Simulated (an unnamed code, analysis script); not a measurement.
Records of electronic-structure calculations.

```json
{"subject": "Magnetovolume effects in MnBr2", "lattice_ang": [[3.82, 0.0, 0.0], [-1.91, 3.3082, 0.0], [0.0, 0.0, 6.19]], "atoms": [["Mn", 0.0, 0.0, 0.0], ["Br", 0.3333, 0.6667, 0.25], ["Br", 0.6667, 0.3333, 0.75]], "method": "PBE with U = 5.2 eV on Mn d, PAW set soft_2; collinear runs of a cell scaled along its periodic directions, from three starts (and 3 further levels or steps)", "program": "unnamed code and analysis script 1", "settings_of_one_run": "cutoff 420 eV, 6×6×3 k-mesh, Fermi-Dirac occupations, smearing width 0.02 eV, starting moments 4.5 0 0 μB", "cost": "26 runs, 47 s in all on 1 thread of AMD EPYC 9R45, shared host (the runs of this entry)", "notes": "The database entry behind the starting cell has ideal inner coordinates that were not refined. The program’s warnings: stress SCF threshold loose. Both magnetic starts, which share one pattern of signs, end on one state at every size; other orders were not tried. Without spin the lowest energy lies at 0.9, under the magnetic state’s 1.1: moments expand the cell. The cell’s shape and the atoms were not relaxed.", "results": {"lowest_run": "factor 1.1, initial moments", "largest_moment_initial_start": "4.39 μB at 0.8 to 4.69 μB at 1.16", "gain_by_magnetism": "1288.8 to 1827.4 meV/atom"}}
```

[Logs and program files are shortened in this print: banners, set-up blocks, solver, clock and traceback lines can be left out without a mark of their own.]

[Logs are printed without paths, hosts, clocks, repeated set-up lines and the standing remarks that a program may print on its own settings, such as how far it seeks lower states.]

[Hosts, paths, dates, database ids (printed as entryN), source tags and the programs' standing remarks are cut or masked in the printed files.]
